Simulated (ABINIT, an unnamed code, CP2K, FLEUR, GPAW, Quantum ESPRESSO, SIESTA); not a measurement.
Code comparison for BP (P6_3mc, 4 atoms in the cell)

Self-consistent single point.

```
BP
1.0
    3.18832     0.00000     0.00000
   -1.59416     2.76117     0.00000
    0.00000     0.00000     5.29007
B P
2 2
Direct
  0.66667   0.33333   0.50041
  0.33333   0.66667   0.00041
  0.66667   0.33333   0.87459
  0.33333   0.66667   0.37459
```

Shared settings, as the unnamed code writes them: kpoints.mp_grid.grid = 10 10 5; scf.occupations.method = fixed. Potentials and cutoffs stand in the table.

```
code                                                                                                                                      model  pressure (GPa)  largest force (eV/Å)  gap on the mesh (eV)           cutoff
----------------  -----------------------------------------------------------------------------------------------------------------------------  --------------  --------------------  --------------------  ---------------
Quantum ESPRESSO                                                                            PBEsol, SSSP 1.1.2 precision (PBE) pseudopotentials           -1.03                 0.007                 0.987            50 Ry
SIESTA            GGA PBEsol, numerical atomic orbitals TZP, PseudoDojo PBEsol standard norm-conserving potentials (rewritten from UPF to PSML)            1.21                 0.027                 1.040      grid 400 Ry
ABINIT                                                           PBEsol, norm-conserving pseudopotentials (PseudoDojo nc-sr-04 PBEsol standard)           -1.39                 0.006                 1.016          1034 eV
GPAW                                                                                      PBEsol, GPAW PAW datasets PBEsol (made by gpaw-setup)               –                 0.006                 1.011           900 eV
CP2K                                                                 PBEsol, GPW, DZVP-MOLOPT-SR-GTH basis, GTH-PBE potentials (GTH_POTENTIALS)            0.36                 0.013                 1.045      grid 400 Ry
unnamed                                                                                                 PBEsol, default PAW files made with PBE           -1.57                 0.004                 1.012          30.9 Ry
FLEUR                                                                           PBEsol, all-electron FLAPW (FLEUR), scalar-relativistic valence               –                 0.005                 1.016  Kmax 4.3 1/bohr
```

A dash marks a value that a program does not give, or that is left out as unsure.

Gaps are read on the mesh.

The spread over the programs that give each value: pressure within 2.78 GPa; largest force within 0.023 eV/Å; gap on the mesh within 0.058 eV.

SIESTA and CP2K use small atom-centred bases, whose incompleteness enters pressures, forces and empty levels differently from a plane-wave cutoff. FLEUR treats all electrons, but the usual bases taken here (sphere radii, linearisation, local orbitals, empty states) were not tested for convergence, so the values are no reference for the others. The unnamed code's pressure is given at a fixed set of plane waves, as the other plane-wave codes print theirs; with its correction for the finite basis it is -1.44 GPa. The pressure of GPAW is left out: its cutoff lies under the one at which its stress was checked. In the pressure, SIESTA (by 2.60) and CP2K (by 1.75) lie more than 1 GPa from the median of the plane-wave programs.

The starting cell comes from a database of computed structures (which also holds hypothetical and non-ambient phases and stackings), without a prior relaxation at this level.

Keys are those of the unnamed code.
